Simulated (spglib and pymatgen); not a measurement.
```cif
data_K9
_chemical_formula_sum 'K9'
_space_group_name_H-M_alt 'R-3m :H'
_space_group_IT_number 166
_space_group_name_Hall '-R 3 2"'
_cell_length_a 4.78643
_cell_length_b 4.78643
_cell_length_c 34.91572
_cell_angle_alpha 90.000
_cell_angle_beta 90.000
_cell_angle_gamma 120.000
loop_
_atom_site_label
_atom_site_type_symbol
_atom_site_symmetry_multiplicity
_atom_site_Wyckoff_symbol
_atom_site_fract_x
_atom_site_fract_y
_atom_site_fract_z
_atom_site_occupancy
K1 K 3 a 0.00000 0.00000 0.00000 1
K2 K 6 c 0.00000 0.00000 0.22226 1
```

### Question
Which lines does a powder of this crystal give with Co Kα radiation (λ = 1.79026 Å)?

### Answer
Simulated powder pattern, Co Kα, λ = 1.79026 Å (kinematic, ideal powder, no thermal factors, no anomalous dispersion; the 30 strongest lines at most, above 1 %, up to 2θ = 90°):

```
2θ (°)  d (Å)  I/Imax (%)                    hkl
------  -----  ----------  ---------------------
25.12   4.116          36             (1 0 -1 1)
25.65   4.033          15             (0 1 -1 2)
26.68   3.880          51                 (0009)
27.66   3.744         100             (1 0 -1 4)
29.09   3.564          87             (0 1 -1 5)
32.61   3.188         7.7             (1 0 -1 7)
34.65   3.006          15             (0 1 -1 8)
39.17   2.670          11            (1 0 -1 10)
41.61   2.520         3.8            (0 1 -1 11)
43.93   2.393          37             (1 1 -2 0)
46.80   2.254          22            (1 0 -1 13)
49.53   2.137          18            (0 1 -1 14)
51.27   2.069         4.6             (0 2 -2 1)
52.14   2.037          43             (1 1 -2 9)
52.71   2.017          15             (0 2 -2 4)
53.55   1.987          14             (2 0 -2 5)
54.96   1.940         6.0             (0 0 0 18)
57.12   1.872         3.2             (2 0 -2 8)
66.12   1.641         6.9            (0 2 -2 13)
68.33   1.594         6.2            (2 0 -2 14)
69.77   1.565         3.3             (2 1 -3 1)
70.97   1.542          11             (2 1 -3 4)
71.68   1.529          11             (1 2 -3 5)
72.88   1.507          14            (1 1 -2 18)
74.30   1.482         4.8            (1 0 -1 22)
77.80   1.425         4.2            (0 1 -1 23)
80.76   1.382         5.3             (3 0 -3 0)
82.82   1.353         7.1            (2 1 -3 13)
84.86   1.327         6.7            (1 2 -3 14)
86.90   1.302         8.9  (3 0 -3 9)+(0 3 -3 9)
```

Coordinates from mp-1184764 of the Materials Project (computed, not measured). By spglib and pymatgen, symprec 0.01 Å.
